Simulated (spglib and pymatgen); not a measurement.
Space group P6₃/mmc (No. 194); a = b = 5.0396 Å, c = 14.1526 Å, α = β = 90.00°, γ = 120.00°

```json
[
 {"atom": "Dy", "site": "4f", "symmetry": "3m.", "x": "0.3333", "y": "0.6667", "z": "0.0318"},
 {"atom": "Dy", "site": "2c", "symmetry": "-6m2", "x": "0.3333", "y": "0.6667", "z": "0.2500"},
 {"atom": "Ni", "site": "12k", "symmetry": ".m.", "x": "0.3306", "y": "0.1653", "z": "0.1489"},
 {"atom": "Ni", "site": "2a", "symmetry": "-3m.", "x": "0.0000", "y": "0.0000", "z": "0.0000"},
 {"atom": "B", "site": "2d", "symmetry": "-6m2", "x": "0.6667", "y": "0.3333", "z": "0.2500"},
 {"atom": "B", "site": "2b", "symmetry": "-6m2", "x": "0.0000", "y": "0.0000", "z": "0.2500"}
]
```

In the conventional cell, repeated periodically, the Dy atom at (0.3333, 0.6667, 0.0318) of the first cell is replaced by Sc; no atom relaxes.

Task: Give the symmetry of the changed crystal and its independent sites.

Result: Trigonal, point group 3m (order 6, from 24), Pearson symbol hP24. Sites in one of the equivalent settings:

Space group P3m1 (No. 156); a = 5.040 Å, b = 5.040 Å, c = 14.153 Å, α = 90.00°, β = 90.00°, γ = 120.00°

| atom | site | symmetry | x | y | z |
|---|---|---|---|---|---|
| Dy | 1c | 3m. | 0.6667 | 0.3333 | 0.9682 |
| Sc | 1b | 3m. | 0.3333 | 0.6667 | 0.0318 |
| Dy | 1b | 3m. | 0.3333 | 0.6667 | 0.4682 |
| Dy | 1c | 3m. | 0.6667 | 0.3333 | 0.5318 |
| Dy | 1b | 3m. | 0.3333 | 0.6667 | 0.2500 |
| Dy | 1c | 3m. | 0.6667 | 0.3333 | 0.7500 |
| Ni | 3d | .m. | 0.1653 | 0.3306 | 0.8511 |
| Ni | 3d | .m. | 0.3306 | 0.1653 | 0.1489 |
| Ni | 3d | .m. | 0.3306 | 0.1653 | 0.3511 |
| Ni | 3d | .m. | 0.1653 | 0.3306 | 0.6489 |
| Ni | 1a | 3m. | 0.0000 | 0.0000 | 0.5000 |
| Ni | 1a | 3m. | 0.0000 | 0.0000 | 0.0000 |
| B | 1b | 3m. | 0.3333 | 0.6667 | 0.7500 |
| B | 1c | 3m. | 0.6667 | 0.3333 | 0.2500 |
| B | 1a | 3m. | 0.0000 | 0.0000 | 0.2500 |
| B | 1a | 3m. | 0.0000 | 0.0000 | 0.7500 |

The structure is the DFT-relaxed one (GGA, GGA+U or r2SCAN) of Materials Project entry mp-18399. (spglib and pymatgen; tolerance 0.01 Å.)
